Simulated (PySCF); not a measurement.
Gas-phase reaction: W2O6 + 6 F2 ⇌ 2 WF6 + 3 O2

Energies from PySCF (xtb for GFN2), thermal terms from the rigid-rotor harmonic-oscillator model, ideal gas at 1 bar. † marks an energy on the PBE0/def2-TZVP geometry and frequencies; other levels use their own. Open shells (unrestricted): O2 (multiplicity 3); the rest are closed-shell singlets. GFN2 has no spin-polarisation term. W: scalar-relativistic def2 core potential, no spin-orbit coupling. W2O6: computed as isolated molecules; such fragments, hydroxides, amides, oligomers or adducts are transient or little studied in the gas. The harmonic model lacks anharmonicity and excited electronic states, which grow with temperature; levels with a mode under 35 cm⁻¹ are left out. Soft modes under 120 cm⁻¹ make the harmonic entropy rough for W2O6.

| level | ΔE electronic, kJ | ΔH°(298 K), kJ | ΔS°(298 K), J/K | ΔG°(1000 K), kJ |
|---|---|---|---|---|
| GFN2-xTB | -2747 | -2731 | -281 | -2458 |
| HF/def2-TZVP† | -2896 | -2887 | -289 | -2607 |
| PBE0/def2-QZVP† | -2504 | -2494 | -289 | -2215 |
| ωB97M-V/def2-TZVP† | -2454 | -2444 | -289 | -2165 |
| ωB97X-V/def2-TZVP† | -2497 | -2487 | -289 | -2208 |
ΔH° is lowest at HF/def2-TZVP† and highest at ωB97M-V/def2-TZVP†. No reference value is set beside these.
